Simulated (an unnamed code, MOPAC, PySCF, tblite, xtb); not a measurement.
Scan of H2B (anion, charge -1), singlet: map of symmetric stretch and bend. Scanned: B-H bond length and H-B-H angle.

- GFN2-xTB, 300 K electronic temperature (tblite)
- RHF/def2-TZVPD (PySCF)
- r2SCAN/def2-TZVPD (PySCF)
- PBE0/def2-TZVPD (PySCF)
- RHF/aug-cc-pVTZ (unnamed code)
- MP2/aug-cc-pVTZ = unnamed code with MP2 on RHF/aug-cc-pVTZ, frozen core
- CCSD/aug-cc-pVTZ = CCSD on RHF/aug-cc-pVTZ, frozen core (unnamed code)
- CCSD(T)/aug-cc-pVTZ = CCSD(T) on RHF/aug-cc-pVTZ, frozen core in the unnamed code
- CASSCF(6,6)/aug-cc-pVTZ (unnamed code)
- MRCISD+Q/aug-cc-pVTZ = unnamed code with FIC MRCISD+Q on CASSCF(6,6)/aug-cc-pVTZ, frozen core
- CCSDT/aug-cc-pVDZ = CCSDT on RHF/aug-cc-pVDZ, frozen core in the unnamed code
- CCSDT(Q)/aug-cc-pVDZ = CCSDT(Q) on RHF/aug-cc-pVDZ, frozen core (unnamed code)
- RKS-PBE/aug-cc-pVTZ = restricted PBE/aug-cc-pVTZ in the unnamed code
- PM3, restricted, heats of formation (MOPAC)
- AM1, restricted, heats of formation (MOPAC)
- GFN1-xTB (xtb)
- RKS-B3LYP/6-31G* = restricted B3LYP/6-31G*, spherical d run with PySCF 2.14.0
- RMP2/3-21G = restricted MP2 (frozen core)/3-21G (PySCF)
- RKS-B3LYP/3-21G = restricted B3LYP/3-21G (PySCF)
- RMP2/6-31G* = restricted MP2 (frozen core)/6-31G*, spherical d run with PySCF 2.14.0

Energies in kcal/mol at chosen points (x: B-H bond length (Å); y: H-B-H angle (°)), relative to x = 1.27, y = 93:

```csv
method,"(1.27, 70)","(1.52, 153)","(1.33, 180)","(1.27, 153)","(1.33, 93)","(1.69, 70)","(1.40, 180)"
GFN2-xTB,21.8,31.8,58.6,33.7,-1.7,21.8,62.6
RHF,15.2,55.2,41.4,23.0,1.9,44.1,52.2
r2SCAN,11.9,50.8,36.4,21.4,1.6,37.6,46.0
PBE0,12.2,50.6,36.4,21.2,1.6,38.7,46.0
RHF/aug-cc-pVTZ,15.7,50.6,32.1,16.7,2.0,44.4,43.5
MP2/aug-cc-pVTZ,13.5,47.8,30.0,15.9,2.1,42.6,40.3
CCSD/aug-cc-pVTZ,13.5,46.4,30.4,16.4,1.7,39.2,40.4
CCSD(T)/aug-cc-pVTZ,13.2,45.2,29.3,15.8,1.6,38.1,39.0
"CASSCF(6,6)/aug-cc-pVTZ",14.0,41.9,32.4,18.7,0.5,32.3,41.4
MRCISD+Q/aug-cc-pVTZ,13.3,44.7,25.9,15.0,1.6,38.0,35.6
CCSDT/aug-cc-pVDZ,13.4,42.9,27.2,15.6,0.9,35.3,36.3
CCSDT(Q)/aug-cc-pVDZ,13.4,42.7,26.2,15.4,0.9,35.3,35.3
RKS-PBE/aug-cc-pVTZ,12.5,42.0,25.2,13.2,1.4,36.3,34.6
PM3,14.5,48.9,52.2,29.5,2.0,46.3,66.3
AM1,12.9,56.1,67.2,41.5,2.7,66.1,66.2
GFN1-xTB,12.6,58.4,-135.2,-162.1,2.1,39.1,-102.8
RKS-B3LYP/6-31G*,11.4,57.3,47.0,31.6,0.2,31.6,56.3
RMP2/3-21G,13.8,56.4,47.3,30.0,0.1,32.6,56.7
RKS-B3LYP/3-21G,12.3,55.9,42.0,28.6,0.0,30.5,51.3
RMP2/6-31G*,12.9,60.1,52.1,33.1,0.8,37.2,62.2
```
